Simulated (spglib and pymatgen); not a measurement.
Space group Ibam (No. 72); a = 5.7254 Å, b = 11.4592 Å, c = 17.2367 Å, α = β = γ = 90.00°

| atom | site | symmetry | x | y | z |
|---|---|---|---|---|---|
| Sr | 16k | 1 | 0.2438 | 0.3761 | 0.1004 |
| Mn | 8j | ..m | 0.2454 | 0.1258 | 0.0000 |
| Cu | 8g | .2. | 0.0000 | 0.2546 | 0.2500 |
| Cu | 4a | 222 | 0.0000 | 0.0000 | 0.2500 |
| S | 16k | 1 | 0.2415 | 0.1273 | 0.1722 |
| O | 8j | ..m | 0.4932 | 0.2503 | 0.0000 |
| O | 4d | ..2/m | 0.0000 | 0.5000 | 0.0000 |
| O | 4c | ..2/m | 0.0000 | 0.0000 | 0.0000 |

Decompose the zone-centre vibrations into irreducible representations and say which are IR or Raman active.

Point group mmm, 34 atoms in the primitive cell, 102 modes. Γ = 11Ag + 13B1g + 10B2g + 11B3g + 11Au + 13B1u + 16B2u + 17B3u. Acoustic: B1u + B2u + B3u. IR active: 12B1u + 15B2u + 16B3u. Raman active: 11Ag + 13B1g + 10B2g + 11B3g. Silent: 11Au. (Labels as in phonopy's character tables, standard setting.)

The structure is the DFT-relaxed one (GGA, GGA+U or r2SCAN) of Materials Project entry mp-555856. (spglib and pymatgen; tolerance 0.01 Å.)
